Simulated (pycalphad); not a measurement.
Phase fractions of Ti-77.25Al (at.%)

Source of the numbers: pycalphad with the COST 507 light-alloy database (1999); pressure 1 atm. These are 1990s assessments: newer ones move some temperatures and phases. Phase fractions are per mole of atoms. Kinetics are ignored, which matters at the lower temperatures.

```csv
T (K),liquid,AL3M_D022,fcc
1700,1.000,-,-
1625,0.521,0.479,-
1550,0.180,0.820,-
1475,0.127,0.873,-
1400,0.108,0.892,-
1325,0.100,0.900,-
1250,0.095,0.905,-
1175,0.093,0.907,-
1100,0.091,0.909,-
1025,0.091,0.909,-
950,0.090,0.910,-
875,-,0.908,0.092
800,-,0.909,0.091
725,-,0.909,0.091
650,-,0.910,0.090
575,-,0.910,0.090
500,-,0.910,0.090
```

Database names, with the compositions (at.%) that they take in these runs: AL3M_D022: Al 74 Ti 25.
